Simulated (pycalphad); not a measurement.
An equivalent pycalphad script:

```python
from pycalphad import Database, equilibrium, calculate, variables as v
import numpy as np
db = Database('COST507.tdb')
comps = ['AL', 'SN', 'VA']
phases = ['BCT_A5', 'FCC_A1', 'LIQUID']
eq = equilibrium(db, comps, phases, {v.X('SN'): 0.302, v.T: np.arange(1600, 349, -25), v.P: 101325, v.N: 1}, output=['HM', 'SM'])
```

All values are pycalphad results on the COST 507 light-alloy database (1999) (1 atm), not direct measurements. The data set is of 1999 and partly superseded. Amounts are mole fractions of atoms.

Results at three of the temperatures:

```
T = 1325.00 K, P = 101325 Pa, N = 1 mol of atoms
G = -84142 J/mol, H = 43647 J/mol, S = 96.44 J/(mol K)  (SER reference)
chemical potentials (J/mol): Al -70658, Sn -115306
phase             fraction      x(Al)      x(Sn)
LIQUID              1.0000     0.6980     0.3020
```

```
T = 1275.00 K, P = 101325 Pa, N = 1 mol of atoms
G = -79349 J/mol, H = 42110 J/mol, S = 95.26 J/(mol K)  (SER reference)
chemical potentials (J/mol): Al -66376, Sn -109334
phase             fraction      x(Al)      x(Sn)
LIQUID              1.0000     0.6980     0.3020
```

```
T = 625.00 K, P = 101325 Pa, N = 1 mol of atoms
G = -26215 J/mol, H = 11619 J/mol, S = 60.53 J/(mol K)  (SER reference)
chemical potentials (J/mol): Al -21170, Sn -37876
phase             fraction      x(Al)      x(Sn)
FCC_A1              0.6736     0.9997   0.000294
LIQUID              0.3264     0.0753     0.9247
```

Changes of the phase set, refined by bisection:

```
T (K)  phases above    phases below
-----  ------------  --------------
863.1        liquid    fcc + liquid
502.0  fcc + liquid  bct (Sn) + fcc
```

FCC_A1 is fcc.
